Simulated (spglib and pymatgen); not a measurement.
**Be4NbMo: a form to analyse**

Space group P-3m1 (No. 164); a = b = 4.543 Å, c = 7.412 Å, α = β = 90.00°, γ = 120.00°

| atom | site | symmetry | x | y | z |
|---|---|---|---|---|---|
| Be | 1b | -3m. | 0.0000 | 0.0000 | 0.5000 |
| Be | 1a | -3m. | 0.0000 | 0.0000 | 0.0000 |
| Be | 6i | .m. | 0.3420 | 0.1710 | 0.2544 |
| Nb | 2d | 3m. | 0.3333 | 0.6667 | 0.0703 |
| Mo | 2d | 3m. | 0.3333 | 0.6667 | 0.4407 |

Q: Which reflections appear in the electron diffraction pattern down [010]?

A: one of each Friedel pair, out to 0.58 1/Å (kinematic intensities, thin crystal, no double diffraction; above 0.5 % of the strongest):

```
hkl     g (1/Å)  d (Å)  I (%)
------  -------  -----  -----
100       0.254  3.934     27
002       0.270  3.706     47
101       0.288  3.475     12
1 0 -1    0.288  3.475     13
102       0.371  2.698     17
1 0 -2    0.371  2.698    9.0
003       0.405  2.471    0.8
103       0.478  2.092     79
1 0 -3    0.478  2.092    100
200       0.508  1.967     29
201       0.526  1.901     33
2 0 -1    0.526  1.901     30
004       0.540  1.853    8.4
202       0.576  1.738    0.8
2 0 -2    0.576  1.738    1.6
```

The structure is the DFT-relaxed one (GGA, GGA+U or r2SCAN) of Materials Project entry mp-1227348. By spglib and pymatgen, symprec 0.01 Å.
